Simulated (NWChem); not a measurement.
```
                 SMILES    formula  geometry optimised at
-  --------------------  ---------  ---------------------
A               CC[Te]F    C2H5FTe          PBE0/def2-SVP
B          [F][GaH][Br]     GaHBrF          PBE0/def2-SVP
C   C[O][SnH]([Cl])[Cl]  CH4Cl2OSn    PBE-D3(BJ)/def2-SVP
D  [CH3][SnH]([Cl])[Cl]   CH4Cl2Sn          PBE0/def2-SVP
```

Q: Rank by dipole moment, lowest first, as NWChem gives it at B3LYP/def2-SVP; def2 core potentials past Kr. Flexible species stand in one conformer each, which need not be the lowest.

A: C (1.10 D), B (1.90 D), A (2.71 D), D (3.39 D)
